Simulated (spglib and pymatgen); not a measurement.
**TlGaF6: a form to analyse**

```
TlGaF6
1.0
    2.54840     1.47132     4.72982
   -2.54840     1.47132     4.72982
    0.00000    -2.94264     4.72982
Tl Ga F
1 1 6
Cartesian
  2.54840   1.47132   4.72982
  0.00000   0.00000   7.09473
  0.76195   1.34600   8.19402
 -0.76195  -1.34600   5.99544
 -1.54665  -0.01313   8.19402
  1.54665   0.01313   5.99544
  0.78470  -1.33287   8.19402
 -0.78470   1.33287   5.99544
```

Give the reciprocal lattice vectors (with 2π) and the volume of the Brillouin zone.

rows in 1/Å:
```
 1.2328   0.7117   0.4428
-1.2328   0.7117   0.4428
 0.0000  -1.4235   0.4428
```

Zone volume 2.331 Å⁻³.

Reduce the Γ-centred 10×10×10 Monkhorst–Pack mesh by symmetry and time reversal: how many points are left?

172 of 1000.

Structure: Materials Project mp-1216587, relaxed with DFT. Worked out with spglib and pymatgen to 0.01 Å.
